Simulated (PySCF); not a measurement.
C2H2 (SMILES [C]=C), singlet, at a GFN2-xTB geometry. Base run: M06/cc-pVTZ (PySCF).

The PySCF input:
```python
from pyscf import gto, scf, dft

mol = gto.Mole()
mol.atom = '''
    C    -0.42358987    0.04211197    0.18653528
    C     0.74588654   -0.07415368   -0.32846431
    H    -0.65829888    0.73527653    0.98225098
    H    -1.27548111   -0.54302623   -0.13067682
'''
mol.basis = 'cc-pvtz'
mol.verbose = 4
mol.build()

mf = dft.RKS(mol)
mf.xc = 'm06'
mf.kernel()
mf.analyze()
```

Variants of this job, named by their change:

| change | ΔE vs base (mEh) | grid points | electrons on the grid |
|---|---|---|---|
| base | 0.000 | 47856 | 14.00000 |
| grids.atom_grid = (99, 590) | 0.003 | 129096 | 14.00000 |
| grids.atom_grid = (30, 110) | -0.234 | 9840 | 14.00007 |
| grids.radi_method = mura_knowles | -0.001 | 45264 | 14.00000 |
| grids.prune = dft.gen_grid.treutler_prune | 0.155 | 41304 | 14.00000 |
| grids.atom_grid = (50, 194) | -0.044 | 26368 | 14.00000 |
| grids.atom_grid = (75, 302) | 0.000 | 57912 | 14.00000 |
| grids.atom_grid = (150, 974) | 0.002 | 322560 | 14.00000 |
| grids.radi_method = gauss_chebyshev | 0.002 | 46416 | 14.00000 |
| grids.level = 0 | 21.064 | 3416 | 14.00243 |
| grids.level = 5 | 0.002 | 133040 | 14.00000 |
